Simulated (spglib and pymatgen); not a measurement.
# Eu$_{3}$Ga$_{8}$ in Immm

Space group Immm (No. 71); a = 4.4147 Å, b = 4.5379 Å, c = 25.6230 Å, α = 90.00°, β = 90.00°, γ = 90.00°

| atom | site | symmetry | x | y | z |
|---|---|---|---|---|---|
| Eu | 2a | mmm | 0.0000 | 0.0000 | 0.0000 |
| Eu | 4j | mm2 | 0.5000 | 0.0000 | 0.1482 |
| Ga | 4i | mm2 | 0.0000 | 0.0000 | 0.2484 |
| Ga | 4i | mm2 | 0.0000 | 0.0000 | 0.4518 |
| Ga | 4j | mm2 | 0.0000 | 0.5000 | 0.0946 |
| Ga | 4j | mm2 | 0.0000 | 0.5000 | 0.1925 |

**Question.** Describe the stacking of atomic layers parallel to (110) and the surface mesh of an ideal cut.

**Answer.** Surface mesh 6.331 Å × 13.197 Å, angle 103.9°, area 81.11 Å². The stacking repeats (up to a lateral shift) every 3.164 Å. Layers (atoms within 0.1 Å grouped), per mesh:

| layer | height (Å) | atoms | gap to next (Å) |
|---|---|---|---|
| 1 | 0.00 | Eu2 Ga4 | 1.58 |
| 2 | 1.58 | Eu Ga4 | 1.58 |

Structure: Materials Project mp-1102706, relaxed with DFT. Analysis: spglib and pymatgen, 0.01 Å.
